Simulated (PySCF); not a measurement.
Gas-phase reaction: GaH2Cl + 2 Cl ⇌ GaHCl2 + HCl

Energies from PySCF (xtb for GFN2), thermal terms from the rigid-rotor harmonic-oscillator model, ideal gas at 1 bar. † marks an energy on the PBE0/def2-TZVP geometry and frequencies; other levels use their own. MP2 and CCSD(T) freeze the core. 6-31G* has spherical d functions here. Open shells (unrestricted): Cl (multiplicity 2, electronic degeneracy 6); the rest are closed-shell singlets. GFN2 has no spin-polarisation term. Spin-orbit splitting is ignored; it lowers the true energy and changes the entropy of Cl. B3LYP is the form with VWN-RPA correlation. Ga: all electrons, no relativistic terms. GaH2Cl, GaHCl2: computed as isolated molecules; such fragments, hydroxides, amides, oligomers or adducts are transient or little studied in the gas. MP2 isn't extrapolated to the basis-set limit; its ΔH°(298 K) is -510.4 kJ in def2-SVP and -550.8 kJ in def2-TZVPP. CCSD(T) isn't extrapolated to the basis-set limit; its ΔH°(298 K) is -487.7 kJ in def2-SVP and -518.3 kJ in def2-TZVPP. The harmonic model lacks anharmonicity and excited electronic states, which grow with temperature; levels with a mode under 35 cm⁻¹ are left out.

```
level                ΔE electronic, kJ  ΔH°(298 K), kJ  ΔS°(298 K), J/K  ΔG°(1400 K), kJ
-------------------  -----------------  --------------  ---------------  ---------------
B3LYP/6-31G*                      -485            -481             -113             -319
B3LYP/def2-TZVP†                  -509            -506             -114             -342
CCSD(T)/def2-TZVPP†               -522            -518             -114             -355
GFN2-xTB                          -544            -542             -113             -379
MP2/def2-SVP†                     -514            -510             -114             -347
LDA/def2-TZVP†                    -623            -620             -114             -457
ωB97X-V/def2-TZVP†                -533            -530             -114             -367
```
ΔH° is lowest at LDA/def2-TZVP† and highest at B3LYP/6-31G*. No reference value is set beside these.
